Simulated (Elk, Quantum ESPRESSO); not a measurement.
A Quantum ESPRESSO input for a self-consistent single point of Hg (P1, 3 atoms in the cell) (DFT, LDA (PZ), plane waves, GBRV 1.5 ultrasoft (LDA) pseudopotentials):

```fortran
&control
  calculation = 'scf'
  prefix = 'run'
  outdir = './out'
  pseudo_dir = './'
  tprnfor = .true.
  tstress = .true.
/
&system
  ibrav = 0
  celldm(1) = 10.1239544894
  nat = 3
  ntyp = 1
  ecutwfc = 40
  ecutrho = 200
  occupations = 'smearing'
  smearing = 'fermi-dirac'
  degauss = 0.0073499
/
&electrons
  conv_thr = 1.0d-10
  mixing_beta = 0.3
/
ATOMIC_SPECIES
Hg   200.5920  hg_lda_v1.uspp.F.UPF
ATOMIC_POSITIONS crystal
Hg    0.3030270000    0.6589520000    0.4828880000
Hg    0.6780850000    0.3406730000    0.4974520000
Hg    0.0188880000    0.0003750000    0.0196590000
K_POINTS automatic
5 5 7  0 0 0
CELL_PARAMETERS alat
   1.0000000000     0.0000000000     0.0000000000
  -0.5000000000     0.8660253938     0.0000000000
   0.0000000000     0.0000000000     0.5826587170
```

**Question.** Give the Elk input for the same structure, mesh, smearing and functional.

**Answer.** This is the input that was run; spellings and numerical settings could be chosen otherwise.

```
tasks
  0

rmtscf
  0.94

swidth
  0.00367493

maxscl
  100

scale
  10.12395443

avec
    1.0000000000    0.0000000013    0.0000000000
   -0.5000000012    0.8660254031    0.0000000000
    0.0000000000    0.0000000000    0.5826587203

atoms
  1
  'Hg.in'
  3
  0.3030270000  0.6589520000  0.4828880000    0.0 0.0 0.0
  0.6780850000  0.3406730000  0.4974520000    0.0 0.0 0.0
  0.0188880000  0.0003750000  0.0196590000    0.0 0.0 0.0

ngridk
  5 5 7
```

Basis settings and potentials, where a program has them, do not carry over. This input uses DFT, LDA (PW92), all-electron FP-LAPW, Elk's shipped species files, default APW+lo basis. LDA parametrisations can differ slightly between programs.

The starting cell comes from a database of computed structures (which also holds hypothetical and non-ambient phases and stackings), without a prior relaxation at this level. Its atoms were displaced at random from the sites of space group no. 191. For this run, on top of that: lattice scaled by 0.98.
